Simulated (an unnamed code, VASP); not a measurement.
# ZnO (zincite) in two plane-wave programs

Aim: how closely do two programs agree when they are given the same cell, functional and k mesh?

Method: plane waves, with VASP 6.6.1 beside it; relaxation of cell and atoms at r2SCAN with rVV10 and zone-centre phonons at r2SCAN with rVV10, in the unnamed code.

## (1) The starting structure

It takes space group P6_3mc (No. 186, hexagonal). The conventional cell has a = 3.249 Å, b = 3.249 Å, c = 5.206 Å, α = 90.00°, β = 90.00°, γ = 120.00°. Nearest to Zn lie 4 O at 1.97 to 1.98 Å. Nearest to O lie 4 Zn at 1.97 to 1.98 Å. Farther neighbours and most contacts between anions are not listed.

As a file:

```cif
data_structure
_symmetry_space_group_name_H-M 'P6_3mc'
_symmetry_Int_Tables_number 186
_cell_length_a 3.2493
_cell_length_b 3.2493
_cell_length_c 5.2057
_cell_angle_alpha 90.000
_cell_angle_beta 90.000
_cell_angle_gamma 120.000
_cell_volume 47.60
loop_
_atom_site_label
_atom_site_type_symbol
_atom_site_symmetry_multiplicity
_atom_site_Wyckoff_symbol
_atom_site_fract_x
_atom_site_fract_y
_atom_site_fract_z
_atom_site_occupancy
Zn1 Zn 2 b 0.33333 0.66667 0.50000 1
O1 O 2 b 0.66667 0.33333 0.37901 1
```

## (2) VASP: relaxation of cell and atoms, r2SCAN with rVV10

The relaxed volume is the usual yardstick between codes: its relative difference is about their pressure difference at one cell divided by the bulk modulus.

Lines of VASP's logs that name or quote its potential files are left out.

INCAR reads:

```
SYSTEM = ZnO
PREC = Accurate
ENCUT = 520
EDIFF = 1E-06
NELM = 100
ISMEAR = 0
SIGMA = 0.05
LREAL = .FALSE.
ALGO = Normal
METAGGA = R2SCAN
LUSE_VDW = .TRUE.
IVDW_NL = 2
BPARAM = 11.95
CPARAM = 0.0093
LASPH = .TRUE.
NBANDS = 24
LORBIT = 11
LWAVE = .FALSE.
LCHARG = .FALSE.
KPAR = 4
IBRION = 2
NSW = 60
ISIF = 3
EDIFFG = -0.01
```

POSCAR reads:

```
ZnO
1.0
    3.2493080000      0.0000000000      0.0000000000
   -1.6246540000      2.8139832727      0.0000000000
    0.0000000000      0.0000000000      5.2057090000
Zn O
2 2
Direct
    0.3333333333      0.6666666667      0.5000000000
    0.6666666667      0.3333333333      0.0000000000
    0.6666666667      0.3333333333      0.3790100000
    0.3333333333      0.6666666667      0.8790100000
```

KPOINTS reads:

```
Automatic mesh
0
Gamma
8 8 5
0 0 0
```

The projector-augmented-wave data sets are Zn and O (PBE family, release 64).

Run with:

```console
$ mpirun -np 4 vasp_std
```

Numbers of over 12 decimals in the logs are rounded to 6 here.

The log of the run:

```text
[banner, memory and clock lines left out]
running    4 mpi-ranks, on    1 nodes
 distrk:  each k-point on    1 cores,    4 groups
 distr:  one band on    1 cores,    1 groups

 POSCAR found type information on POSCAR ZnO
 POSCAR found :  2 types and       4 ions
|                                                                             |
|               ----> ADVICE to this user running VASP <----                  |
|                                                                             |
|     You have switched on vdW-DFT.                                           |
|     This routine was written and supplied by Jiri Klimes. We recommend      |
|     that you carefully read and cite the following publications:            |
|       J. Klimes, D.R. Bowler, A. Michelides                                 |
|          J. Phys.: Cond Matt. 22 022201 (2010)                              |
|       J. Klimes, D.R. Bowler, A. Michelides                                 |
|          Phys. Rev. B. 83, 195131 (2011)                                    |
|     and references therein.                                                 |
|                                                                             |

|                                                                             |
|               ----> ADVICE to this user running VASP <----                  |
|                                                                             |
|     You enforced a specific xc type in the INCAR file but a different       |
|     [... a line on the potential file left out ...]
|     I HOPE YOU KNOW WHAT YOU ARE DOING!                                     |
|                                                                             |

 LDA part: xc-table for (None), standard interpolation
 POSCAR, INCAR and KPOINTS ok, starting setup
 FFT: planning ... GRIDC
 FFT: planning ... GRID_SOFT
 FFT: planning ... GRID
 WAVECAR not read
 entering main loop
       N       E                     dE             d eps       ncg     rms          rms(c)
Total rVV10 correction in eV:      0.9995887    37.3237487
Total rVV10 correction in eV:      0.9995887    37.3237487
Total rVV10 correction in eV:      0.9995887    37.3237487
Total rVV10 correction in eV:      0.9995887    37.3237487
DAV:   1     0.260847694919E+03    0.26085E+03   -0.19124E+04  1464   0.224E+03
DAV:   2    -0.174404949428E+02   -0.27829E+03   -0.26492E+03  1568   0.430E+02
DAV:   3    -0.450656398629E+02   -0.27625E+02   -0.27410E+02  1640   0.142E+02
DAV:   4    -0.454780151503E+02   -0.41238E+00   -0.41217E+00  1656   0.184E+01
DAV:   5    -0.454803233837E+02   -0.23082E-02   -0.23082E-02  1672   0.131E+00    0.142E+01
Total rVV10 correction in eV:      1.0398410    37.3237506
Total rVV10 correction in eV:      1.0398410    37.3237506
Total rVV10 correction in eV:      1.0398410    37.3237506
Total rVV10 correction in eV:      1.0398410    37.3237506
DAV:   6    -0.349251515749E+02    0.10555E+02   -0.53380E+00  2000   0.707E+01    0.101E+01
Total rVV10 correction in eV:      1.0585572    37.3237504
Total rVV10 correction in eV:      1.0585572    37.3237504
Total rVV10 correction in eV:      1.0585572    37.3237504
Total rVV10 correction in eV:      1.0585572    37.3237504
DAV:   7    -0.352677068074E+02   -0.34256E+00   -0.48947E+00  1440   0.205E+01    0.518E+00
Total rVV10 correction in eV:      1.0532639    37.3237503
Total rVV10 correction in eV:      1.0532639    37.3237503
Total rVV10 correction in eV:      1.0532639    37.3237503
Total rVV10 correction in eV:      1.0532639    37.3237503
DAV:   8    -0.352809514475E+02   -0.13245E-01   -0.58789E-01  2224   0.952E+00    0.283E+00
Total rVV10 correction in eV:      1.0679280    37.3237504
Total rVV10 correction in eV:      1.0679280    37.3237504
Total rVV10 correction in eV:      1.0679280    37.3237504
Total rVV10 correction in eV:      1.0679280    37.3237504
DAV:   9    -0.352499791663E+02    0.30972E-01   -0.13046E-01  1608   0.353E+00    0.530E-01
Total rVV10 correction in eV:      1.0689137    37.3237504
Total rVV10 correction in eV:      1.0689137    37.3237504
Total rVV10 correction in eV:      1.0689137    37.3237504
Total rVV10 correction in eV:      1.0689137    37.3237504
DAV:  10    -0.352466626115E+02    0.33166E-02   -0.35513E-02  2200   0.269E+00    0.161E-01
Total rVV10 correction in eV:      1.0684779    37.3237504
Total rVV10 correction in eV:      1.0684779    37.3237504
Total rVV10 correction in eV:      1.0684779    37.3237504
Total rVV10 correction in eV:      1.0684779    37.3237504
DAV:  11    -0.352470685195E+02   -0.40591E-03   -0.77669E-03  1512   0.793E-01    0.391E-02
Total rVV10 correction in eV:      1.0686608    37.3237504
[...]
Total rVV10 correction in eV:      1.0647954    37.3237501
Total rVV10 correction in eV:      1.0647954    37.3237501
DAV:   1    -0.352511264498E+02   -0.42161E-03   -0.80499E-03  1800   0.148E+00    0.150E-01
Total rVV10 correction in eV:      1.0652404    37.3237501
Total rVV10 correction in eV:      1.0652404    37.3237501
Total rVV10 correction in eV:      1.0652404    37.3237501
Total rVV10 correction in eV:      1.0652404    37.3237501
DAV:   2    -0.352507042386E+02    0.42221E-03   -0.14643E-03  1848   0.736E-01    0.584E-02
Total rVV10 correction in eV:      1.0652374    37.3237501
Total rVV10 correction in eV:      1.0652374    37.3237501
Total rVV10 correction in eV:      1.0652374    37.3237501
Total rVV10 correction in eV:      1.0652374    37.3237501
DAV:   3    -0.352506755270E+02    0.28712E-04   -0.25853E-05  2016   0.142E-01    0.330E-02
Total rVV10 correction in eV:      1.0652211    37.3237501
Total rVV10 correction in eV:      1.0652211    37.3237501
Total rVV10 correction in eV:      1.0652211    37.3237501
Total rVV10 correction in eV:      1.0652211    37.3237501
DAV:   4    -0.352506777416E+02   -0.22147E-05   -0.16794E-05  2152   0.693E-02    0.261E-03
Total rVV10 correction in eV:      1.0652232    37.3237501
Total rVV10 correction in eV:      1.0652232    37.3237501
Total rVV10 correction in eV:      1.0652232    37.3237501
Total rVV10 correction in eV:      1.0652232    37.3237501
DAV:   5    -0.352506787483E+02   -0.10067E-05   -0.50326E-06  1416   0.233E-02    0.159E-03
Total rVV10 correction in eV:      1.0652247    37.3237501
Total rVV10 correction in eV:      1.0652247    37.3237501
Total rVV10 correction in eV:      1.0652247    37.3237501
Total rVV10 correction in eV:      1.0652247    37.3237501
DAV:   6    -0.352506777874E+02    0.96094E-06   -0.14034E-07   760   0.666E-03
Total rVV10 correction in eV:      1.0652194    37.3237501
Total rVV10 correction in eV:      1.0652194    37.3237501
Total rVV10 correction in eV:      1.0652194    37.3237501
Total rVV10 correction in eV:      1.0652194    37.3237501
Total rVV10 correction in eV:      1.0652207    37.3237501
Total rVV10 correction in eV:      1.0652207    37.3237501
Total rVV10 correction in eV:      1.0652207    37.3237501
Total rVV10 correction in eV:      1.0652207    37.3237501
   4 F= -.35250678E+02 E0= -.35250678E+02  d E =-.367394E-02
[...]
5 F= -.35250689E+02 E0= -.35250689E+02  d E =-.368529E-02
[...]
6 F= -.35250699E+02 E0= -.35250699E+02  d E =-.369551E-02
 curvature:  -0.58 expect dE=-0.437E-04 dE for cont linesearch -0.343E-06
 ZBRENT: accuracy reached
 trial: gam= 0.01466 g(F)=  0.408E-05 g(S)=  0.707E-04 ort =-0.782E-04 (trialstep = 0.931E+00)
 search vector abs. value=  0.747E-04
 bond charge predicted
       N       E                     dE             d eps       ncg     rms          rms(c)
Total rVV10 correction in eV:      1.0649830    37.3237501
Total rVV10 correction in eV:      1.0649830    37.3237501
Total rVV10 correction in eV:      1.0649830    37.3237501
Total rVV10 correction in eV:      1.0649830    37.3237501
DAV:   1    -0.352510585434E+02   -0.35876E-03   -0.96481E-03  1816   0.126E+00    0.135E-01
Total rVV10 correction in eV:      1.0653204    37.3237502
Total rVV10 correction in eV:      1.0653204    37.3237502
Total rVV10 correction in eV:      1.0653204    37.3237502
Total rVV10 correction in eV:      1.0653204    37.3237502
DAV:   2    -0.352507514568E+02    0.30709E-03   -0.11702E-03  1816   0.617E-01    0.616E-02
Total rVV10 correction in eV:      1.0653093    37.3237502
Total rVV10 correction in eV:      1.0653093    37.3237502
Total rVV10 correction in eV:      1.0653093    37.3237502
Total rVV10 correction in eV:      1.0653093    37.3237502
DAV:   3    -0.352507102219E+02    0.41235E-04   -0.28195E-05  1952   0.120E-01    0.316E-02
Total rVV10 correction in eV:      1.0652977    37.3237502
Total rVV10 correction in eV:      1.0652977    37.3237502
Total rVV10 correction in eV:      1.0652977    37.3237502
Total rVV10 correction in eV:      1.0652977    37.3237502
DAV:   4    -0.352507068889E+02    0.33329E-05   -0.23625E-05  2072   0.759E-02    0.298E-03
Total rVV10 correction in eV:      1.0653002    37.3237502
Total rVV10 correction in eV:      1.0653002    37.3237502
Total rVV10 correction in eV:      1.0653002    37.3237502
Total rVV10 correction in eV:      1.0653002    37.3237502
DAV:   5    -0.352507072587E+02   -0.36978E-06   -0.60827E-06  1456   0.262E-02
Total rVV10 correction in eV:      1.0653007    37.3237502
Total rVV10 correction in eV:      1.0653007    37.3237502
Total rVV10 correction in eV:      1.0653007    37.3237502
Total rVV10 correction in eV:      1.0653007    37.3237502
Total rVV10 correction in eV:      1.0653003    37.3237502
Total rVV10 correction in eV:      1.0653003    37.3237502
Total rVV10 correction in eV:      1.0653003    37.3237502
Total rVV10 correction in eV:      1.0653003    37.3237502
   7 F= -.35250707E+02 E0= -.35250707E+02  d E =-.789336E-05
 trial-energy change:   -0.000008  1 .order   -0.000035   -0.000069   -0.000002
 step:   0.9638(harm=  0.9638)  dis= 0.00027  next Energy=   -35.250735 (dE=-0.355E-04)
 reached required accuracy - stopping structural energy minimisation
```

Hardware: 4 MPI ranks of AMD EPYC 7R43 (Zen 3), shared host.

From OUTCAR (step 2):

```text
ion  position               nearest neighbor table
   1  0.333  0.667  0.500-   4 1.97   3 1.98   3 1.98   3 1.98
   2  0.667  0.333  0.000-   3 1.97   4 1.98   4 1.98   4 1.98
   3  0.667  0.333  0.379-   2 1.97   1 1.98   1 1.98   1 1.98
   4  0.333  0.667  0.879-   1 1.97   2 1.98   2 1.98   2 1.98

  LATTYP: Found a hexagonal cell.
 ALAT       =     3.2493080000
 C/A-ratio  =     1.6020977390

 Subroutine GETGRP returns: Found 12 space group operations
 (whereof  6 operations were pure point group operations)

The static configuration has the point symmetry C_3v.
 The point group associated with its full space group is C_6v.

 Found     30 irreducible k-points:

   k-points           NKPTS =     30   k-points in BZ     NKDIM =     30   number of bands    NBANDS=     24

   dimension x,y,z NGX =    24 NGY =   24 NGZ =   40
   dimension x,y,z NGXF=    48 NGYF=   48 NGZF=   80

   ENCUT  =  520.0 eV  38.22 Ry    6.18 a.u.   6.04  6.04  9.68*2*pi/ulx,y,z

   NELECT =      36.0000    total number of electrons

 k-points in reciprocal lattice and weights: Automatic mesh
   0.00000000  0.00000000  0.00000000       0.003
   0.12500000  0.00000000  0.00000000       0.019
   0.25000000  0.00000000  0.00000000       0.019
   0.37500000  0.00000000  0.00000000       0.019
   0.50000000  0.00000000  0.00000000       0.009
   0.12500000  0.12500000  0.00000000       0.019
   0.25000000  0.12500000  0.00000000       0.038
   0.37500000  0.12500000  0.00000000       0.038
   0.25000000  0.25000000  0.00000000       0.019
[...]
0.25000000  0.25000000  0.40000000       0.038
   0.37500000  0.25000000  0.40000000       0.038

 average (electrostatic) potential at core
       1 -41.2522       2 -41.2522       3 -76.8594       4 -76.8594

 E-fermi :   1.1687

 k-point     1 :       0.0000    0.0000    0.0000
  band No.  band energies     occupation
    ...
     14       0.1065      2.00000
     15       0.1065      2.00000
     16       0.8232      2.00000
     17       0.9234      2.00000
     18       0.9235      2.00000
     19       2.1034      0.00000
     20       6.7590      0.00000
     21       9.7042      0.00000
     22      14.6223      0.00000
     23      14.6225      0.00000
    ...

 k-point     2 :       0.1250    0.0000    0.0000
  band No.  band energies     occupation
    ...
     14      -0.4437      2.00000
     15      -0.1058      2.00000
     16       0.1663      2.00000
     17       0.7165      2.00000
     18       0.8076      2.00000
     19       3.0772      0.00000
     20       7.4020      0.00000
     21       9.6771      0.00000
     22      13.1032      0.00000
     23      14.7970      0.00000
    ...

 k-point     3 :       0.2500    0.0000    0.0000
  band No.  band energies     occupation
    ...
     14      -1.6040      2.00000
     15      -0.7829      2.00000
     16      -0.6210      2.00000
     17       0.3916      2.00000
     18       0.5103      2.00000
     19       4.6058      0.00000
     20       8.6410      0.00000
     21       9.5757      0.00000
     22      11.1920      0.00000
     23      13.3516      0.00000
    ...

  Total        0.0228173      0.0228173      0.0132228      0.0000000      0.0000000     -0.0000000
  in kB        0.7753936      0.7753936      0.4493477      0.0000000      0.0000000     -0.0000000
  external PRESSURE =       0.6667116 kB  Pullay stress =       0.0000000 kB

  energy-cutoff  :      520.00
  volume of cell :       47.15
      direct lattice vectors                 reciprocal lattice vectors
     3.233580729 -0.000000000 -0.000000000     0.309254688  0.178548277  0.000000000
    -1.616790364  2.800363056  0.000000000     0.000000000  0.357096555 -0.000000000
    -0.000000000  0.000000000  5.206596598     0.000000000 -0.000000000  0.192064044

 POSITION                                       TOTAL-FORCE (eV/Angst)
 -----------------------------------------------------------------------------------
     -0.00000      1.86691      2.60033        -0.000000     -0.000000      0.006538
      1.61679      0.93345      5.20363        -0.000000      0.000000      0.006538
      1.61679      0.93345      1.97632         0.000000     -0.000000     -0.006538
     -0.00000      1.86691      4.57962         0.000000     -0.000000     -0.006538
 -----------------------------------------------------------------------------------
    total drift:                                0.000001      0.000001     -0.066745

  FREE ENERGIE OF THE ION-ELECTRON SYSTEM (eV)
  ---------------------------------------------------
  free  energy   TOTEN  =       -35.2507072587 eV

  energy  without entropy=      -35.2507072587  energy(sigma->0) =      -35.25070726

 reached required accuracy - stopping structural energy minimisation

 total charge
# of ion       s       p       d       tot
------------------------------------------
    1        0.439   0.489   9.923  10.851
    2        0.439   0.489   9.923  10.851
    3        1.552   3.486   0.000   5.038
    4        1.552   3.486   0.000   5.038
--------------------------------------------------
tot          3.982   7.951  19.845  31.779

[... 3 further parts left out ...]
```

CONTCAR:

```
ZnO
   1.00000000000000
     3.2335807289294811   -0.0000000000000000   -0.0000000000000000
    -1.6167903644647406    2.8003630564210171    0.0000000000000000
    -0.0000000000000000    0.0000000000000000    5.2065965982631104
  Zn              O
     2     2
Direct
     0.3333333332999970    0.6666666667000030    0.4994298289046754
     0.6666666667000030    0.3333333332999970    0.9994298289046752
     0.6666666667000030    0.3333333332999970    0.3795801710953256
     0.3333333332999970    0.6666666667000030    0.8795801710953257
```

(Part 1 of 2 ends here.)

[Lines on the potential files, build, host, timing and source positions are cut from VASP's logs without a mark.]

[Logs are printed without paths, hosts, clocks, repeated set-up lines and the standing remarks that a program may print on its own settings, such as how far it seeks lower states.]

[Hosts, paths, dates, database ids (printed as entryN), source tags and the programs' standing remarks are cut or masked in the printed files.]
